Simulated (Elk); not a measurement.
Elk run on LiCl (I4mm, 2 atoms in the cell): self-consistent single point.

Method: Elk 10.2.4 with PBEsol, all-electron FP-LAPW, Elk's shipped species files, APW+lo basis with extra local orbitals.

```yaml
crystal:
  lattice:
    - [0.00000, 2.57771, 2.57771]
    - [2.57771, 0.00000, 2.57771]
    - [2.57771, 2.57771, 0.00000]
  atoms:
    - { symbol: Li, position: [0.00970, 0.00970, 0.99030] }
    - { symbol: Cl, position: [0.50000, 0.50000, 0.50000] }
```

Reference input (self-consistent single point, DFT, PBEsol, all-electron FP-LAPW, Elk's shipped species files, APW+lo basis with extra local orbitals): xctype = 22; rgkmax = 7.5; stype = 3; swidth = 0.00183747 Ha; ngridk = 4 4 4; gmaxvr = 14 1/bohr; nxlo = 2; lorbcnd = true; lmaxi = 3. This run's input differs from it in these lines:

```diff
@@ -48,3 +48,3 @@
 ngridk
-  4 4 4
+  8 8 8
```

The program printed (abridged):

```
│ Self-consistent loop started │
│ Loop number : 1 │
 total energy                :     -470.832800397
│ Loop number : 2 │
 total energy                :     -470.804602901
RMS change in Kohn-Sham potential (target) :    22.05342417     (  0.1000000000E-05)
Absolute change in total energy (target)   :   0.2819749669E-01 (  0.1000000000E-03)
│ Loop number : 3 │
 total energy                :     -469.595371541
RMS change in Kohn-Sham potential (target) :    11.22992863     (  0.1000000000E-05)
Absolute change in total energy (target)   :    1.216280734     (  0.1000000000E-03)
│ Loop number : 4 │
   [... lines left out ...]
Absolute change in total energy (target)   :   0.1261549248E-03 (  0.1000000000E-03)
│ Loop number : 13 │
 total energy                :     -468.441956886
RMS change in Kohn-Sham potential (target) :   0.1206616600E-05 (  0.1000000000E-05)
Absolute change in total energy (target)   :   0.3432182541E-04 (  0.1000000000E-03)
│ Loop number : 14 │
 total energy                :     -468.441955907
RMS change in Kohn-Sham potential (target) :   0.5085456352E-06 (  0.1000000000E-05)
Absolute change in total energy (target)   :   0.9558715988E-05 (  0.1000000000E-03)
Convergence targets achieved

│ Loop number : 15 │

Energies :
 Fermi                       :     0.471535708498E-01
 total energy                :     -468.441955598

Density of states at Fermi energy :   0.5442357547E-07
 (states/Hartree/unit cell)

Estimated indirect band gap :   0.2183383288
 from k-point      1 to k-point      1
Estimated direct band gap   :   0.2183383288
 at k-point      1

Charges :
 core                        :    10.00000000
 valence                     :    10.00000000
 interstitial                :    2.222246123
 muffin-tins (core leakage)
  species :    1 (Li)
   atom    1                 :    2.102814681     (   0.000000000    )
  species :    2 (Cl)
   atom    1                 :    15.67493920     (  0.1558624369E-04)
 total in muffin-tins        :    17.77775388
 total calculated charge     :    19.99950634
 total charge                :    20.00000000
 error                       :   0.4936643373E-03

│ Self-consistent loop stopped │
```

The run converged in 15 iterations. The count includes the last loop, which Elk runs after its targets are met. Against the reference run the free energy goes down by 3.3 meV/atom and the gap on the mesh hardly changes (5.938 to 5.941 eV).

The starting cell has typed, rounded lattice constants, without a prior relaxation at this level. Its lattice was rescaled by up to half a per cent. One atom was moved a little off its site on purpose. Values depend on the basis (sphere radii, cutoffs, local orbitals), which need not be converged.
